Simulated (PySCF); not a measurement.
C₂H₈GeMg, SMILES C[CH2][Mg][GeH3]. Atoms are numbered in the order given.

```xyz
12

Mg     0.5036    -0.5671    -0.2520
C      1.6887    -1.8919    -1.3940
C      1.5865    -1.7472    -2.9226
H      1.4261    -2.9260    -1.0992
H      2.7422    -1.7675    -1.0776
H      1.8859    -0.7415    -3.2663
H      0.5577    -1.9110    -3.2883
H      2.2290    -2.4667    -3.4638
Ge    -0.9562     1.0645     1.1456
H     -1.0009     0.7334     2.6641
H     -0.4885     2.5460     1.0840
H     -2.4490     1.1091     0.7132
```
Charge 0, spin multiplicity 1.

Geometry optimised at B3LYP-D3(BJ)/def2-SVP. The structure was generated by enumeration; whether it is a known compound was not checked. One conformer was computed; it need not be the lowest.

Level of theory: B3LYP/def2-TZVP (PySCF).

Isolated molecule, no solvent.

| Property | Result |
|---|---|
| total energy | -2358.19812 hartree |
| highest occupied level | -6.11 eV |
| lowest empty level | -1.06 eV |
| orbital gap | 5.05 eV |
| dipole moment | 1.49 D |
| quadrupole, principal values (traceless, Buckingham form, about the centre of nuclear charge) | -13.97, 6.45, 7.52 D·Å |
| mean static polarisability | 96.7 bohr³ (14.33 Å³) |
| polarisability, principal values | 77.5, 80.4, 132.1 bohr³ |
